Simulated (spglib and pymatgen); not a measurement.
```cif
data_Rh4Sr8
_chemical_formula_sum 'Sr8 Rh4'
_space_group_name_H-M_alt 'Fm-3m'
_space_group_IT_number 225
_space_group_name_Hall '-F 4 2 3'
_cell_length_a 7.30191
_cell_length_b 7.30191
_cell_length_c 7.30191
_cell_angle_alpha 90.000
_cell_angle_beta 90.000
_cell_angle_gamma 90.000
loop_
_atom_site_label
_atom_site_type_symbol
_atom_site_symmetry_multiplicity
_atom_site_Wyckoff_symbol
_atom_site_fract_x
_atom_site_fract_y
_atom_site_fract_z
_atom_site_occupancy
Sr1 Sr 8 c 0.25000 0.25000 0.25000 1
Rh1 Rh 4 a 0.00000 0.00000 0.00000 1
```

**Question.** How many optical modes are there at Γ, of which symmetry, and which show in IR and Raman spectra?

**Answer.** Point group m-3m, 3 atoms in the primitive cell, 9 modes. Γ = T2g + 2T1u. Acoustic: T1u. IR active: T1u. Raman active: T2g. Silent: none. (Labels as in phonopy's character tables, standard setting.)

The structure is the DFT-relaxed one (GGA, GGA+U or r2SCAN) of Materials Project entry mp-1063245. By spglib and pymatgen, symprec 0.01 Å.
